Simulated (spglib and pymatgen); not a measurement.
Input:

```yaml
crystal:
  lattice:
    - [10.15010, 0.00000, 0.00000]
    - [0.00000, 4.24274, 0.00000]
    - [0.00000, 0.00000, 10.91188]
  atoms:
    - { symbol: Ba, position: [0.24729, 0.25000, 0.17481] }
    - { symbol: Ba, position: [0.75271, 0.75000, 0.82519] }
    - { symbol: Ba, position: [0.25271, 0.75000, 0.67481] }
    - { symbol: Ba, position: [0.74729, 0.25000, 0.32519] }
    - { symbol: Al, position: [0.60036, 0.25000, 0.04691] }
    - { symbol: Al, position: [0.39964, 0.75000, 0.95309] }
    - { symbol: Al, position: [0.89964, 0.75000, 0.54691] }
    - { symbol: Al, position: [0.10036, 0.25000, 0.45309] }
    - { symbol: Al, position: [0.54104, 0.25000, 0.61784] }
    - { symbol: Al, position: [0.45896, 0.75000, 0.38216] }
    - { symbol: Al, position: [0.95896, 0.75000, 0.11784] }
    - { symbol: Al, position: [0.04104, 0.25000, 0.88216] }
    - { symbol: Si, position: [0.97639, 0.25000, 0.65564] }
    - { symbol: Si, position: [0.02361, 0.75000, 0.34436] }
    - { symbol: Si, position: [0.52361, 0.75000, 0.15564] }
    - { symbol: Si, position: [0.47639, 0.25000, 0.84436] }
    - { symbol: Si, position: [0.35440, 0.25000, 0.45877] }
    - { symbol: Si, position: [0.64560, 0.75000, 0.54123] }
    - { symbol: Si, position: [0.14560, 0.75000, 0.95877] }
    - { symbol: Si, position: [0.85440, 0.25000, 0.04123] }
```

Q: What is the symmetry of this crystal? Give space group, standard cell and sites.

A: Orthorhombic, point group mmm, Pearson symbol oP20; the primitive cell holds 20 atoms. Sites, in one of the equivalent choices of origin:

Space group Pnma (No. 62); a = 10.150 Å, b = 4.243 Å, c = 10.912 Å, α = 90.00°, β = 90.00°, γ = 90.00°

```tsv
atom	site	symmetry	x	y	z
Ba	4c	.m.	0.2473	0.2500	0.1748
Al	4c	.m.	0.1004	0.2500	0.4531
Al	4c	.m.	0.0410	0.2500	0.8822
Si	4c	.m.	0.0236	0.7500	0.3444
Si	4c	.m.	0.3544	0.2500	0.4588
```

Coordinates from mp-5506 of the Materials Project (computed, not measured). By spglib and pymatgen, symprec 0.01 Å.
